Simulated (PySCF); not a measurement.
Computed with PBE-D3(BJ)/def2-TZVP // PBE0-D3(BJ)/def2-TZVP (PySCF). All species are isolated molecules in the gas phase. Delta-SCF ions had no search for a lower state. 

Reference species (SMILES): `O` (neutral, multiplicity 1).

- vertical ionisation energy (Delta-SCF) = 12.69 eV
- HOMO–LUMO gap = 6.95 eV
- HOMO = -6.98 eV

Changed species: `[NaH]`.

**Question.** Predict the effect on the vertical ionisation energy (Delta-SCF), HOMO–LUMO gap and HOMO.

**Answer.** the vertical ionisation energy (Delta-SCF) falls by 5.33 eV, to 7.36 eV; the HOMO–LUMO gap falls by 4.53 eV, to 2.42 eV; the HOMO rises by 2.73 eV, to -4.25 eV.
